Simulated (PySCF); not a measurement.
Delta-SCF ions had no search for a lower state. Excitations are Tamm–Dancoff values on a coarser integration grid. The basis has no diffuse functions, so Rydberg states are missing or too high.

Cartesian coordinates (Å):
```xyz
12

C     -0.5915     1.0429     0.1980
C     -0.2323    -0.3872    -0.1571
C      1.2503    -0.5665    -0.3874
O     -0.8803    -0.7978    -1.3519
H     -0.0909     1.3561     1.1175
H     -0.2928     1.7179    -0.6080
H     -1.6691     1.1516     0.3550
H     -0.5415    -1.0455     0.6698
H      1.5861     0.0846    -1.1984
H      1.4706    -1.5989    -0.6638
H      1.8138    -0.3193     0.5145
H     -1.8223    -0.6378    -1.2548
```
Charge 0, spin multiplicity 1.

**Question.** Estimate the brightest of the four lowest singlets (TDA), S1–T1 gap (TDA), S1 oscillator strength, dipole moment, vertical ionisation energy (Delta-SCF), S1 excitation (TDA), total energy and HOMO that ωB97X-D3(BJ)/def2-TZVP // PBE0-D3(BJ)/def2-TZVP run with PySCF returns for this input.

**Answer.** 
```json
{
  "brightest of the four lowest singlets (TDA)": "9.83 eV",
  "S1–T1 gap (TDA)": "0.35 eV",
  "S1 oscillator strength": "0.005",
  "dipole_moment": "1.63 D",
  "vertical ionisation energy (Delta-SCF)": "10.42 eV",
  "S1 excitation (TDA)": "7.56 eV",
  "total_energy": "-194.5205 Ha",
  "HOMO": "-10.34 eV"
}
```
